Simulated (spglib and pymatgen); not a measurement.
A powder of Co2(GeTe)3 is trigonal.

Simulated powder pattern, Cu Kα1, λ = 1.54056 Å (kinematic, ideal powder, no thermal factors, no anomalous dispersion; the 18 strongest lines at most, above 1 %, up to 2θ = 90°):

| 2θ (°) | I/Imax (%) |
|---|---|
| 14.37 | 8.1 |
| 20.37 | 7.4 |
| 25.02 | 11 |
| 30.77 | 9.1 |
| 32.48 | 100 |
| 38.64 | 36 |
| 44.07 | 8.1 |
| 46.59 | 30 |
| 49.01 | 6.4 |
| 51.34 | 4.5 |
| 51.35 | 13 |
| 53.60 | 23 |
| 62.08 | 20 |
| 64.09 | 6.8 |
| 71.83 | 3.8 |
| 73.71 | 14 |
| 81.06 | 4.2 |
| 88.26 | 5.2 |

Q: What lattice and cell parameters give these lines?

A: Centring R, a = 12.318 Å, b = 12.318 Å, c = 15.089 Å, α = 90.00°, β = 90.00°, γ = 120.00°. Lines: 14.37° (0 1 -1 2)+(1 1 -2 0), 20.37° (2 0 -2 2), 25.02° (3 -2 -1 2)+(3 0 -3 0), 30.77° (1 3 -4 1)+(0 1 -1 5), 32.48° (4 -1 -3 2)+(2 1 -3 4), 38.64° (1 3 -4 4)+(1 1 -2 6), 44.07° (0 3 -3 6)+(3 3 -6 0), 46.59° (4 2 -6 2)+(4 -2 -2 6), 49.01° (6 -5 -1 2)+(1 5 -6 2), 51.34° (2 0 -2 8), 51.35° (2 4 -6 4)+(6 0 -6 0), 53.60° (5 2 -7 0)+(5 -4 -1 6), 62.08° (5 -3 -2 8)+(5 3 -8 2), 64.09° (6 0 -6 6)+(2 6 -8 2), 71.83° (8 -4 -4 6)+(8 0 -8 2), 73.71° (9 -4 -5 4)+(3 2 -5 10), 81.06° (9 0 -9 0)+(3 6 -9 6), 88.26° (10 -1 -9 2)+(4 1 -5 12). The structure behind the pattern has space group R-3, hexagonal axes (No. 148); the lines alone need not fix it.

The structure is the DFT-relaxed one (GGA, GGA+U or r2SCAN) of Materials Project entry mp-2994. Worked out with spglib and pymatgen to 0.01 Å.
